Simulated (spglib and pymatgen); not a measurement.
K2MnSe2: a form to analyse

An unreduced description of a crystal follows.

```
CELL_PARAMETERS angstrom
      3.53798     6.61936    -3.26128
      3.53798     6.61936     3.26128
      7.07595     0.00000     0.00000
ATOMIC_POSITIONS crystal
  K  0.21225 0.81009 0.22443
  K  0.71225 0.31009 0.55669
  K  0.42103 0.01887 0.51565
  K  0.92103 0.51887 0.84791
  Mn 0.81664 0.91448 0.03617
  Mn 0.31664 0.41448 0.03617
  Se 0.96084 0.55868 0.33955
  Se 0.46084 0.05868 0.94439
  Se 0.17244 0.77028 0.73279
  Se 0.67244 0.27028 0.12795
```

Problem. Find the space group, the conventional cell and the occupied Wyckoff positions.

Solution. Orthorhombic, point group mmm, Pearson symbol oI20; the primitive cell holds 10 atoms. Sites, in one of the equivalent choices of origin:

Space group Ibam (No. 72); a = 7.076 Å, b = 13.239 Å, c = 6.523 Å, α = β = γ = 90.00°

```csv
atom,site,symmetry,x,y,z
K,8j,..m,0.1661,0.3544,0.0000
Mn,4a,222,0.0000,0.0000,0.2500
Se,8j,..m,0.1976,0.1058,0.0000
```

Coordinates from mp-8716 of the Materials Project (computed, not measured). (spglib and pymatgen; tolerance 0.01 Å.)
